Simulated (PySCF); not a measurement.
AlF, triplet, geometry from GFN2-xTB (such geometries of metal compounds can be far from the true shape) (the spin is typed, not shown lowest); BLYP/def2-SVP (PySCF).

PySCF was given this input:
```python
from pyscf import gto, scf, dft

mol = gto.M(
    atom='''
Al   -0.000000   -0.000000   -0.688634
F     0.000000    0.000000    0.994694
''',
    basis='def2-svp',
    charge=0,
    spin=2,
    verbose=4,
)

mf = dft.UKS(mol)
mf.xc = 'blyp'
mf.kernel()
```

What the program printed (banner, timings and long lists left out):

```
PySCF version 2.14.0

[INPUT] verbose = 4
[INPUT] num. atoms = 2
[INPUT] num. electrons = 22
[INPUT] charge = 0
[INPUT] spin (= nelec alpha-beta = 2S) = 2
[INPUT] symmetry False subgroup None
[INPUT] Mole.unit = angstrom
[INPUT] Symbol           X                Y                Z      unit          X                Y                Z       unit  Magmom
[INPUT]  1 Al     0.000000000000   0.000000000000  -0.688634000000 AA    0.000000000000   0.000000000000  -1.301329660064 Bohr   0.0
[INPUT]  2 F      0.000000000000   0.000000000000   0.994694000000 AA    0.000000000000   0.000000000000   1.879699237748 Bohr   0.0

nuclear repulsion = 36.7805523805462
number of shells = 14
number of NR pGTOs = 60
number of NR cGTOs = 32
basis = def2-svp
ecp = {}

******** <class 'pyscf.dft.uks.UKS'> ********
method = UKS
initial guess = minao
damping factor = 0
level_shift factor = 0
DIIS = <class 'pyscf.scf.diis.CDIIS'>
diis_start_cycle = 1
diis_space = 8
diis_damp = 0
SCF conv_tol = 1e-09
SCF conv_tol_grad = None
SCF max_cycles = 50
direct_scf = True
direct_scf_tol = 1e-13
number electrons alpha = 12  beta = 10
XC library pyscf.dft.libxc version 7.1.2
    S. Lehtola, C. Steigemann, M. J. T. Oliveira, and M. A. L. Marques,  SoftwareX 7, 1–5 (2018)
XC functionals = blyp
    A. D. Becke,  Phys. Rev. A 38, 3098 (1988)
    C. Lee, W. Yang, and R. G. Parr,  Phys. Rev. B 37, 785 (1988)
    B. Miehlich, A. Savin, H. Stoll, and H. Preuss,  Chem. Phys. Lett. 157, 200 (1989)
radial grids:
    Treutler-Ahlrichs [JCP 102, 346 (1995); DOI:10.1063/1.469408] (M4) radial grids

becke partition: Becke, JCP 88, 2547 (1988); DOI:10.1063/1.454033
pruning grids: <function nwchem_prune>
grids dens level: 3
symmetrized grids: False
atomic radii adjust function: <function treutler_atomic_radii_adjust>
small_rho_cutoff = 0
Set gradient conv threshold to 3.16228e-05
tot grids = 33448
init E= -342.116767005712

cycle= 1 E= -341.933639941737  delta_E= 0.183  |g|= 0.519  |ddm|= 1.35

cycle= 2 E= -339.429145718733  delta_E=  2.5  |g|= 2.25  |ddm|= 1.95

cycle= 3 E= -342.041028025159  delta_E= -2.61  |g|= 0.0474  |ddm|= 1.67

cycle= 4 E= -342.042536796562  delta_E= -0.00151  |g|= 0.0439  |ddm|= 0.143

cycle= 5 E= -342.043628955607  delta_E= -0.00109  |g|= 0.00196  |ddm|= 0.0505

cycle= 6 E= -342.043631428253  delta_E= -2.47e-06  |g|= 0.000197  |ddm|= 0.00279

cycle= 7 E= -342.0436314622  delta_E= -3.39e-08  |g|= 4.64e-05  |ddm|= 0.000352

cycle= 8 E= -342.043631463474  delta_E= -1.27e-09  |g|= 9.85e-06  |ddm|= 6.56e-05

cycle= 9 E= -342.043631463522  delta_E= -4.81e-11  |g|= 5.33e-06  |ddm|= 2.5e-05

Extra cycle  E= -342.043631463463  delta_E= 5.92e-11  |g|= 1.42e-05  |ddm|= 2.39e-05
converged SCF energy = -342.043631463463  <S^2> = 2.0006412  2S+1 = 3.0004274
```
